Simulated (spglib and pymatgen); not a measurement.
## Ho₃B₇W structure problem

```yaml
crystal:
  lattice:
    - [1.72934, -7.96969, 0.00000]
    - [1.72934, 7.96969, 0.00000]
    - [0.00000, 0.00000, 9.45982]
  atoms:
    - { symbol: Ho, position: [0.89302, 0.10698, 0.44001] }
    - { symbol: Ho, position: [0.10698, 0.89302, 0.55999] }
    - { symbol: Ho, position: [0.10698, 0.89302, 0.94001] }
    - { symbol: Ho, position: [0.89302, 0.10698, 0.05999] }
    - { symbol: Ho, position: [0.24346, 0.75654, 0.25000] }
    - { symbol: Ho, position: [0.75654, 0.24346, 0.75000] }
    - { symbol: B, position: [0.72736, 0.27264, 0.46738] }
    - { symbol: B, position: [0.27264, 0.72736, 0.53262] }
    - { symbol: B, position: [0.27264, 0.72736, 0.96738] }
    - { symbol: B, position: [0.72736, 0.27264, 0.03262] }
    - { symbol: B, position: [0.63458, 0.36542, 0.14668] }
    - { symbol: B, position: [0.36542, 0.63458, 0.85332] }
    - { symbol: B, position: [0.36542, 0.63458, 0.64668] }
    - { symbol: B, position: [0.63458, 0.36542, 0.35332] }
    - { symbol: B, position: [0.51932, 0.48068, 0.09170] }
    - { symbol: B, position: [0.48068, 0.51932, 0.90830] }
    - { symbol: B, position: [0.48068, 0.51932, 0.59170] }
    - { symbol: B, position: [0.51932, 0.48068, 0.40830] }
    - { symbol: B, position: [0.45481, 0.54519, 0.25000] }
    - { symbol: B, position: [0.54519, 0.45481, 0.75000] }
    - { symbol: W, position: [0.05287, 0.94713, 0.25000] }
    - { symbol: W, position: [0.94713, 0.05287, 0.75000] }
```

**Question.** Convert this structure to an XYZ file.

**Answer.** 
```xyz
22
Lattice="1.7293 -7.9697 0.0000 1.7293 7.9697 0.0000 0.0000 0.0000 9.4598" Properties=species:S:1:pos:R:3 pbc="T T T"
Ho     1.7293    -6.2645     4.1624
Ho     1.7293     6.2645     5.2974
Ho     1.7293     6.2645     8.8923
Ho     1.7293    -6.2645     0.5675
Ho     1.7293     4.0891     2.3650
Ho     1.7293    -4.0891     7.0949
B      1.7293    -3.6240     4.4213
B      1.7293     3.6240     5.0385
B      1.7293     3.6240     9.1512
B      1.7293    -3.6240     0.3086
B      1.7293    -2.1451     1.3876
B      1.7293     2.1451     8.0723
B      1.7293     2.1451     6.1175
B      1.7293    -2.1451     3.3423
B      1.7293    -0.3079     0.8675
B      1.7293     0.3079     8.5924
B      1.7293     0.3079     5.5974
B      1.7293    -0.3079     3.8624
B      1.7293     0.7203     2.3650
B      1.7293    -0.7203     7.0949
W      1.7293     7.1270     2.3650
W      1.7293    -7.1270     7.0949
```

Structure: Materials Project mp-1191254, relaxed with DFT. By spglib and pymatgen, symprec 0.01 Å.
